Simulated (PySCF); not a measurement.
Gas-phase reaction: 3 SiH2ClNH2 + H2SiNH + 2 NH2 ⇌ SiHCl3 + 3 SiH2(NH2)2

Method: PySCF energies plus ideal-gas RRHO corrections (1 bar). † marks an energy on the PBE0/def2-TZVP geometry and frequencies; other levels use their own. MP2 and CCSD(T) freeze the core. Open shells (unrestricted): NH2 (multiplicity 2); the rest are closed-shell singlets. SiH2ClNH2, H2SiNH, SiH2(NH2)2: computed as isolated molecules; such fragments, hydroxides, amides, oligomers or adducts are transient or little studied in the gas. MP2 isn't extrapolated to the basis-set limit. CCSD(T) isn't extrapolated to the basis-set limit. Warning, large T1 diagnostic: H2SiNH (CCSD(T)/def2-SVP†).

```
level                ΔH°(298 K), kJ
-------------------  --------------
BLYP/def2-TZVP†                -672
CCSD(T)/def2-SVP†                 …
CCSD(T)/def2-TZVPP†            -734
M06-2X/def2-TZVP†              -781
MP2/def2-SVP†                     …
PBE/def2-SVP                   -725
PBE0/def2-QZVP†                -743
PBE0/def2-TZVP                 -742
LDA/def2-TZVP†                    …
ωB97M-V/def2-TZVP†             -764
ωB97X-V/def2-TZVP†                …
```

Fill in the missing entries.


- CCSD(T)/def2-SVP†, ΔH°(298 K), kJ: -690
- MP2/def2-SVP†, ΔH°(298 K), kJ: -738
- LDA/def2-TZVP†, ΔH°(298 K), kJ: -881
- ωB97X-V/def2-TZVP†, ΔH°(298 K), kJ: -762
